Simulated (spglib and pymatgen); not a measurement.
Space group C2 (No. 5); a = 8.691 Å, b = 9.779 Å, c = 7.063 Å, α = 90.00°, β = 97.22°, γ = 90.00°

```csv
atom,site,symmetry,x,y,z
Cs,2a,2,0.0000,0.1035,0.0000
Cr,2b,2,0.5000,0.0128,0.5000
P,4c,1,0.2994,0.3593,0.4268
S,4c,1,0.1601,0.4819,0.2445
S,4c,1,0.1798,0.3448,0.6562
S,4c,1,0.3606,0.1868,0.2949
S,2b,2,0.5000,0.4885,0.5000
```

Q: How many optical modes are there at Γ, of which symmetry, and which show in IR and Raman spectra?

A: Point group 2, 11 atoms in the primitive cell, 33 modes. Γ = 15A + 18B. Acoustic: A + 2B. IR active: 14A + 16B. Raman active: 14A + 16B. Silent: none. (Labels as in phonopy's character tables, standard setting.)

Q: Can this crystal be polar, piezoelectric or chiral, and how many independent tensor components has it?

A: 
| Property | Result |
|---|---|
| Point group | 2 |
| Centre of inversion | no |
| Chiral (Sohncke) group | yes |
| Spontaneous polarisation | allowed, components y |
| Dielectric tensor | 4 independent; non-zero ε11, ε22, ε33, ε13 |
| Piezoelectric tensor | 8 independent; non-zero d14, d16, d21, d22, d23, d25, d34, d36 |
| Elastic tensor | 13 independent; non-zero C11, C12, C13, C15, C22, C23, C25, C33, C35, C44, C46, C55, C66 |

(Cartesian frame: b along y, a along x; Voigt indices.)

Structure: Materials Project mp-1103473, relaxed with DFT. (spglib and pymatgen; tolerance 0.01 Å.)
